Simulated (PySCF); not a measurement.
Gas-phase reaction: GaNH₂ + 6 H + GaCl₂NH₂ ⇌ 2 GaH₂Cl + 2 NH₃

Computed with PySCF and rigid-rotor harmonic-oscillator thermochemistry at 1 bar. † marks an energy on the PBE0/def2-TZVP geometry and frequencies; other levels use their own. CCSD(T) freezes the core. 6-31G* has spherical d functions here. Open shells (unrestricted): H (multiplicity 2); the rest are closed-shell singlets. B3LYP is the form with VWN-RPA correlation. Ga: all electrons, no relativistic terms. GaNH₂, GaCl₂NH₂, GaH₂Cl: computed as isolated molecules; such fragments, hydroxides, amides, oligomers or adducts are transient or little studied in the gas. CCSD(T) isn't extrapolated to the basis-set limit. Warning, point group unlike the PBE0 one: GaCl₂NH₂ (B3LYP/6-31G*, PBE/def2-SVP).

```csv
level,"ΔH°(298 K), kJ"
B3LYP/6-31G*,-1274
B3LYP/def2-TZVP†,(withheld)
CCSD(T)/def2-TZVPP†,-1280
HF/def2-TZVP†,(withheld)
M06-2X/def2-TZVP†,(withheld)
PBE/def2-SVP,-1205
PBE/def2-TZVP†,-1229
PBE0/def2-SVP†,-1224
PBE0/def2-TZVP,-1244
LDA/def2-TZVP†,(withheld)
ωB97M-V/def2-TZVP†,-1277
```

### Question
Fill in the missing entries.

### Answer

- B3LYP/def2-TZVP†, ΔH°(298 K), kJ: -1293
- HF/def2-TZVP†, ΔH°(298 K), kJ: -999
- M06-2X/def2-TZVP†, ΔH°(298 K), kJ: -1236
- LDA/def2-TZVP†, ΔH°(298 K), kJ: -1356
